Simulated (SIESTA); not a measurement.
Band structure of MgVSnO₄ (P1, 7 atoms in the cell).

```
CELL_PARAMETERS angstrom
      5.21804     0.00000     0.00000
      0.00000     3.11934     0.00000
     -0.11204     0.00000     5.23343
ATOMIC_POSITIONS crystal
  Mg 0.99669 0.50577 0.49395
  V  0.00130 0.49767 0.99529
  Sn 0.50484 0.00665 0.49239
  O  0.32713 0.49915 0.70268
  O  0.67292 0.50443 0.28862
  O  0.14429 0.02556 0.26835
  O  0.85282 0.96076 0.75873
```
Moments meant for the start (each program seeds them in its own way; μB, in the order of the atoms Mg V Sn O O O O): 0.0 2.0 0.0 0.0 0.0 0.0 0.0.

Level of theory: GGA PBEsol, numerical atomic orbitals DZP, PseudoDojo PBEsol standard norm-conserving potentials (rewritten from UPF to PSML) run with SIESTA 5.4.2.

Settings: XC.functional = GGA; XC.authors = PBEsol; potentials = PseudoDojo PBEsol standard; PAO.BasisSize = DZP; PAO.EnergyShift = 0.005 Ry; MeshCutoff = 350 Ry; kgrid.MonkhorstPack = 3 4 3; OccupationFunction = FD; ElectronicTemperature = 0.1 eV; Spin = polarized; DM.InitSpin = [1 +0.00, 2 +2.00, 3 +0.00, 4 +0.00, 5 +0.00, 6 +0.00, 7 +0.00]; MaxSCFIterations = 150; SCF.Mixer.Method = Broyden; SCF.Mixer.Weight = 0.1.

The starting cell comes from a database of computed structures (which also holds hypothetical and non-ambient phases and stackings), without a prior relaxation at this level. Its atoms were displaced at random from the sites of space group no. 10. With one magnetic atom in the cell only a parallel order is possible. Values carry the incompleteness of an atom-centred basis.

Levels in eV from the Fermi level, bands 29 to 34 of the first spin channel:
```json
[
 {"point": "Γ", "29": "-3.42", "30": "-1.69", "31": "-1.03", "32": "-0.32", "33": "-0.18", "34": "1.14"},
 {"point": "Y", "29": "-3.53", "30": "-1.29", "31": "-0.43", "32": "-0.29", "33": "0.06", "34": "0.98"},
 {"point": "H", "29": "-3.86", "30": "-1.33", "31": "-0.70", "32": "-0.30", "33": "0.08", "34": "1.50"},
 {"point": "C", "29": "-3.86", "30": "-1.33", "31": "-0.70", "32": "-0.30", "33": "0.08", "34": "1.50"},
 {"point": "E", "29": "-3.58", "30": "-0.92", "31": "-0.62", "32": "0.12", "33": "0.94", "34": "1.13"},
 {"point": "M1", "29": "-3.58", "30": "-0.92", "31": "-0.62", "32": "0.12", "33": "0.94", "34": "1.13"},
 {"point": "A", "29": "-3.96", "30": "-1.04", "31": "-0.79", "32": "0.13", "33": "1.17", "34": "1.38"},
 {"point": "X", "29": "-3.55", "30": "-1.40", "31": "-0.37", "32": "-0.26", "33": "0.78", "34": "1.13"},
 {"point": "H1", "29": "-3.86", "30": "-1.33", "31": "-0.70", "32": "-0.30", "33": "0.08", "34": "1.50"},
 {"point": "M", "29": "-3.58", "30": "-0.92", "31": "-0.62", "32": "0.12", "33": "0.94", "34": "1.13"},
 {"point": "D", "29": "-3.83", "30": "-0.73", "31": "-0.48", "32": "0.14", "33": "1.19", "34": "1.39"},
 {"point": "Z", "29": "-3.97", "30": "-0.76", "31": "-0.40", "32": "0.13", "33": "0.55", "34": "1.50"}
]
```

Bands cross the Fermi level along this path, so the cell is metallic at this level.

Higher empty bands are left out: an atom-centred basis made for the valence describes them poorly.

The net moment of the cell came out as 2.78 μB.
